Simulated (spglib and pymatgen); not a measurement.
Simulated powder pattern, Fe Kα, λ = 1.93735 Å (kinematic, ideal powder, no thermal factors, no anomalous dispersion; the 14 strongest lines at most, above 1 %, up to 2θ = 90°):

```tsv
2θ (°)	I/Imax (%)
46.57	15
49.32	17
51.27	100
52.27	73
53.04	87
54.81	94
56.98	44
62.00	13
63.41	35
64.53	17
74.87	12
80.98	18
81.13	10
81.32	27
```

Q: Which structure gives this pattern?
(A) Cr3NiP4, Pm (No. 6), a = 5.3177 Å, b = 3.0924 Å, c = 5.9901 Å, α = γ = 90.00°, β = 90.15°
(B) Cr3PC, Cmcm (No. 63), a = 2.9734 Å, b = 9.8009 Å, c = 7.2582 Å, α = β = γ = 90.00°
(C) TaCrP, Pnma (No. 62), a = 6.2484 Å, b = 3.5141 Å, c = 7.3615 Å, α = β = γ = 90.00°
(D) Cr2Rh2C, R-3m, hexagonal axes (No. 166), a = b = 2.7241 Å, c = 26.1243 Å, α = β = 90.00°, γ = 120.00°

A: B, Cr3PC, Cmcm (No. 63), a = 2.9734 Å, b = 9.8009 Å, c = 7.2582 Å, α = β = γ = 90.00°

Other candidates: Cr3NiP4, DFT-relaxed, Materials Project mp-1226323; TaCrP, DFT-relaxed, Materials Project mp-1095419; Cr2Rh2C, DFT-relaxed, Materials Project mp-1226355.

Coordinates from mp-1078492 of the Materials Project (computed, not measured). By spglib and pymatgen, symprec 0.01 Å.
